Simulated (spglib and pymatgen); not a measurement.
## V$_{6}$GaGe: one structure

```
CELL_PARAMETERS angstrom
      4.75022     0.00000     0.00000
      0.00000     4.75022     0.00000
      0.00000     0.00000     4.75022
ATOMIC_POSITIONS crystal
  V  0.00000 0.50000 0.75179
  V  0.00000 0.50000 0.24821
  V  0.75179 0.00000 0.50000
  V  0.24821 0.00000 0.50000
  V  0.50000 0.75179 0.00000
  V  0.50000 0.24821 0.00000
  Ga 0.50000 0.50000 0.50000
  Ge 0.00000 0.00000 0.00000
```

Write the same structure as an XYZ file.


```xyz
8
Lattice="4.7502 0.0000 0.0000 0.0000 4.7502 0.0000 0.0000 0.0000 4.7502" Properties=species:S:1:pos:R:3 pbc="T T T"
V      0.0000     2.3751     3.5712
V      0.0000     2.3751     1.1791
V      3.5712     0.0000     2.3751
V      1.1791     0.0000     2.3751
V      2.3751     3.5712     0.0000
V      2.3751     1.1791     0.0000
Ga     2.3751     2.3751     2.3751
Ge     0.0000     0.0000     0.0000
```

Coordinates from mp-1216436 of the Materials Project (computed, not measured). (spglib and pymatgen; tolerance 0.01 Å.)
